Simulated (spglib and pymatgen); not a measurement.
Simulated powder pattern, Cu Kα1, λ = 1.54056 Å (kinematic, ideal powder, no thermal factors, no anomalous dispersion; the 14 strongest lines at most, above 1 %, up to 2θ = 90°):

```tsv
2θ (°)	I/Imax (%)
20.50	1.2
29.16	100
35.91	1.0
41.70	30
51.69	41
60.45	19
68.50	18
76.12	6.1
83.50	21
```

Task: Pick the candidate that matches the pattern.
A) Ba2TbTaO6, Fm-3m (No. 225), a = b = c = 8.5600 Å, α = β = γ = 90.00°
B) Ba2TbSnO6, Fm-3m (No. 225), a = b = c = 8.6562 Å, α = β = γ = 90.00°
C) BaSr(SnO3)2, Fm-3m (No. 225), a = b = c = 8.3031 Å, α = β = γ = 90.00°
D) BaSr(SnO3)2, P4/mmm (No. 123), a = b = 4.1464 Å, c = 8.2949 Å, α = β = γ = 90.00°

Result: B, Ba2TbSnO6, Fm-3m (No. 225), a = b = c = 8.6562 Å, α = β = γ = 90.00°

Other candidates: BaSr(SnO3)2, DFT-relaxed, Materials Project mp-1227736; BaSr(SnO3)2, DFT-relaxed, Materials Project mp-1227742; Ba2TbTaO6, DFT-relaxed, Materials Project mp-1207065.

Coordinates from mp-1228305 of the Materials Project (computed, not measured). (spglib and pymatgen; tolerance 0.01 Å.)
